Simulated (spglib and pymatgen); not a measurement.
**CaCd₂: one structure**

Space group P6₃/mmc (No. 194); a = b = 6.038 Å, c = 9.523 Å, α = β = 90.00°, γ = 120.00°

```json
[
 {"atom": "Ca", "site": "4f", "symmetry": "3m.", "x": "0.3333", "y": "0.6667", "z": "0.0602"},
 {"atom": "Cd", "site": "2a", "symmetry": "-3m.", "x": "0.0000", "y": "0.0000", "z": "0.0000"},
 {"atom": "Cd", "site": "6h", "symmetry": "mm2", "x": "0.3414", "y": "0.1707", "z": "0.2500"}
]
```

**Question.** Which lines does a powder of this crystal give with Cu Kα radiation (λ = 1.54184 Å)?

**Answer.** Simulated powder pattern, Cu Kα, λ = 1.54184 Å (kinematic, ideal powder, no thermal factors, no anomalous dispersion; the 30 strongest lines at most, above 1 %, up to 2θ = 90°):

| 2θ (°) | d (Å) | I/Imax (%) | hkl |
|---|---|---|---|
| 16.96 | 5.229 | 42 | (1 0 -1 0) |
| 18.64 | 4.761 | 22 | (0002) |
| 19.37 | 4.584 | 26 | (1 0 -1 1) |
| 29.59 | 3.019 | 5.8 | (1 1 -2 0) |
| 33.01 | 2.713 | 35 | (1 0 -1 3) |
| 34.30 | 2.615 | 5.2 | (2 0 -2 0) |
| 35.20 | 2.550 | 83 | (1 1 -2 2) |
| 35.61 | 2.521 | 100 | (2 0 -2 1) |
| 37.79 | 2.381 | 29 | (0004) |
| 39.31 | 2.292 | 47 | (2 0 -2 2) |
| 41.68 | 2.167 | 15 | (1 0 -1 4) |
| 44.92 | 2.018 | 26 | (2 0 -2 3) |
| 45.92 | 1.976 | 10 | (2 1 -3 0) |
| 54.71 | 1.678 | 12 | (2 1 -3 3) |
| 56.20 | 1.637 | 20 | (3 0 -3 2) |
| 60.10 | 1.539 | 26 | (2 0 -2 5) |
| 60.92 | 1.521 | 14 | (2 1 -3 4) |
| 61.42 | 1.509 | 26 | (2 2 -4 0) |
| 66.56 | 1.405 | 4.5 | (1 1 -2 6) |
| 69.25 | 1.357 | 12 | (2 0 -2 6) |
| 71.52 | 1.319 | 6.2 | (3 1 -4 3) |
| 73.06 | 1.295 | 11 | (4 0 -4 1) |
| 74.42 | 1.275 | 22 | (2 2 -4 4) |
| 75.40 | 1.261 | 6.5 | (4 0 -4 2) |
| 76.99 | 1.239 | 4.7 | (3 1 -4 4) |
| 79.25 | 1.209 | 4.7 | (4 0 -4 3) |
| 79.40 | 1.207 | 6.0 | (2 0 -2 7) |
| 86.79 | 1.122 | 4.7 | (3 2 -5 3) |
| 88.01 | 1.110 | 11 | (4 1 -5 2) |
| 89.63 | 1.094 | 5.0 | (2 2 -4 6) |

The structure is the DFT-relaxed one (GGA, GGA+U or r2SCAN) of Materials Project entry mp-1078. Analysis: spglib and pymatgen, 0.01 Å.
